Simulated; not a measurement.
System: C₆H₁₁ (charge 0, doublet). It need not be the lowest isomer of its formula. 
Coordinates optimised at B3LYP-D3(BJ)/def2-TZVP:
SMILES: C1([CH2])CCCC1
```xyz
17

C      2.0264    -0.8890     0.3675
C      0.6091    -0.4768     0.4579
C     -0.2711    -0.9119    -0.7403
C     -1.5480    -0.0702    -0.5972
C     -1.1096     1.2380     0.1155
C      0.3805     1.0500     0.4622
H      2.6616    -0.4691    -0.4031
H      2.4443    -1.6567     1.0028
H      0.1632    -0.8968     1.3663
H      0.2541    -0.6625    -1.6668
H     -0.4601    -1.9857    -0.7510
H     -2.0205     0.1201    -1.5614
H     -2.2792    -0.6042     0.0125
H     -1.2626     2.1157    -0.5132
H     -1.6986     1.3946     1.0203
H      1.0124     1.4966    -0.3108
H      0.6613     1.5078     1.4110
```
Charge 0, spin multiplicity 2.

Dipole moments at this geometry, in debye (magnitudes).

```json
[
 {"level": "PBE/def2-TZVPD", "program": "unnamed code", "dipole (D)": "0.47"},
 {"level": "BLYP/def2-TZVPD", "program": "unnamed code", "dipole (D)": "0.49"},
 {"level": "revPBE/def2-TZVPD", "program": "unnamed code", "dipole (D)": "0.46"},
 {"level": "r2SCAN/def2-TZVPD", "program": "unnamed code", "dipole (D)": "0.39"},
 {"level": "B97M-V/def2-TZVPD", "program": "unnamed code", "dipole (D)": "0.42"},
 {"level": "BHLYP/def2-TZVPD", "program": "unnamed code", "dipole (D)": "0.33"},
 {"level": "r2SCANh/def2-TZVPD", "program": "unnamed code", "dipole (D)": "…"},
 {"level": "CAM-B3LYP/def2-TZVPD", "program": "unnamed code", "dipole (D)": "0.38"},
 {"level": "LC-wPBE/def2-TZVPD", "program": "unnamed code", "dipole (D)": "0.34"},
 {"level": "CCSD(T)/aug-cc-pVDZ", "program": "unnamed code", "dipole (D)": "…"}
]
```

Q: What belongs in the gaps?

A: 
- r2SCANh/def2-TZVPD, dipole (D): 0.37
- CCSD(T)/aug-cc-pVDZ, dipole (D): 0.37
